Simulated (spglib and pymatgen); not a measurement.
```cif
data_Br12Cs4Pb4
_chemical_formula_sum 'Cs4 Pb4 Br12'
_space_group_name_H-M_alt 'I4/mcm'
_space_group_IT_number 140
_space_group_name_Hall '-I 4 2c'
_cell_length_a 8.19814
_cell_length_b 8.19814
_cell_length_c 12.08583
_cell_angle_alpha 90.000
_cell_angle_beta 90.000
_cell_angle_gamma 90.000
loop_
_atom_site_label
_atom_site_type_symbol
_atom_site_symmetry_multiplicity
_atom_site_Wyckoff_symbol
_atom_site_fract_x
_atom_site_fract_y
_atom_site_fract_z
_atom_site_occupancy
Cs1 Cs 4 b 0.00000 0.50000 0.25000 1
Pb1 Pb 4 c 0.00000 0.00000 0.00000 1
Br1 Br 4 a 0.00000 0.00000 0.25000 1
Br2 Br 8 h 0.31548 0.18452 0.00000 1
```

Task: How many optical modes are there at Γ, of which symmetry, and which show in IR and Raman spectra?

Result: Point group 4/mmm, 10 atoms in the primitive cell, 30 modes. Γ = A1g + 2A2g + B1g + 2B2g + 3Eg + A1u + 4A2u + B1u + 6Eu. Acoustic: A2u + Eu. IR active: 3A2u + 5Eu. Raman active: A1g + B1g + 2B2g + 3Eg. Silent: 2A2g + A1u + B1u. (Labels as in phonopy's character tables, standard setting.)

Structure: Materials Project mp-1014168, relaxed with DFT. Analysis: spglib and pymatgen, 0.01 Å.
